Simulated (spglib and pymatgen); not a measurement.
Simulated powder pattern, Co Kα, λ = 1.79026 Å (kinematic, ideal powder, no thermal factors, no anomalous dispersion; the 14 strongest lines at most, above 1 %, up to 2θ = 90°):

| 2θ (°) | I/Imax (%) |
|---|---|
| 25.04 | 28 |
| 32.81 | 100 |
| 35.22 | 61 |
| 37.96 | 24 |
| 39.34 | 90 |
| 41.71 | 94 |
| 47.08 | 74 |
| 62.00 | 23 |
| 62.98 | 46 |
| 63.62 | 27 |
| 68.78 | 24 |
| 77.92 | 18 |
| 82.80 | 27 |
| 83.78 | 26 |

Question: To which candidate does the pattern belong?
A. NdScSi, I4/mmm (No. 139), a = b = 4.2883 Å, c = 15.8771 Å, α = β = γ = 90.00°
B. Nd2SbO2, I4/mmm (No. 139), a = b = 3.9819 Å, c = 13.7689 Å, α = β = γ = 90.00°
C. DyScSb, P4/nmm, origin choice 1 (No. 129), a = b = 4.3337 Å, c = 8.1857 Å, α = β = γ = 90.00°
D. NdScSb, I4/mmm (No. 139), a = b = 4.4825 Å, c = 16.5148 Å, α = β = γ = 90.00°

Answer: D, NdScSb, I4/mmm (No. 139), a = b = 4.4825 Å, c = 16.5148 Å, α = β = γ = 90.00°

Other candidates: DyScSb, DFT-relaxed, Materials Project mp-1018677; Nd2SbO2, DFT-relaxed, Materials Project mp-1220313; NdScSi, DFT-relaxed, Materials Project mp-1077558.

Coordinates from mp-1077443 of the Materials Project (computed, not measured). Analysis: spglib and pymatgen, 0.01 Å.
